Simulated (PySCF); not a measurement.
Gas-phase reaction: BH₃ + HF ⇌ BH₂F + 2 H

Energies from PySCF, thermal terms from the rigid-rotor harmonic-oscillator model, ideal gas at 1 bar. † marks an energy on the PBE0/def2-TZVP geometry and frequencies. MP2 freezes the core. Open shells (unrestricted): H (multiplicity 2); the rest are closed-shell singlets. B3LYP is the form with VWN-RPA correlation. BH₂F: computed as isolated molecules; such fragments, hydroxides, amides, oligomers or adducts are transient or little studied in the gas. MP2 isn't extrapolated to the basis-set limit; its ΔH°(298 K) is 230.1 kJ in def2-SVP and 272.1 kJ in def2-TZVPP. The harmonic model lacks anharmonicity and excited electronic states, which grow with temperature; levels with a mode under 35 cm⁻¹ are left out.

```json
[
 {"level": "B3LYP/def2-TZVP†", "ΔE electronic, kJ": "320", "ΔH°(298 K), kJ": "289", "ΔS°(298 K), J/K": "90", "ΔG°(1800 K), kJ": "100"},
 {"level": "MP2/def2-SVP†", "ΔE electronic, kJ": "261", "ΔH°(298 K), kJ": "230", "ΔS°(298 K), J/K": "90", "ΔG°(1800 K), kJ": "41"},
 {"level": "r2SCAN/def2-TZVP†", "ΔE electronic, kJ": "304", "ΔH°(298 K), kJ": "274", "ΔS°(298 K), J/K": "90", "ΔG°(1800 K), kJ": "85"},
 {"level": "LDA/def2-TZVP†", "ΔE electronic, kJ": "324", "ΔH°(298 K), kJ": "293", "ΔS°(298 K), J/K": "90", "ΔG°(1800 K), kJ": "104"},
 {"level": "ωB97M-V/def2-TZVP†", "ΔE electronic, kJ": "314", "ΔH°(298 K), kJ": "283", "ΔS°(298 K), J/K": "90", "ΔG°(1800 K), kJ": "94"}
]
```
ΔH° is lowest at MP2/def2-SVP† and highest at LDA/def2-TZVP†. No reference value is set beside these.
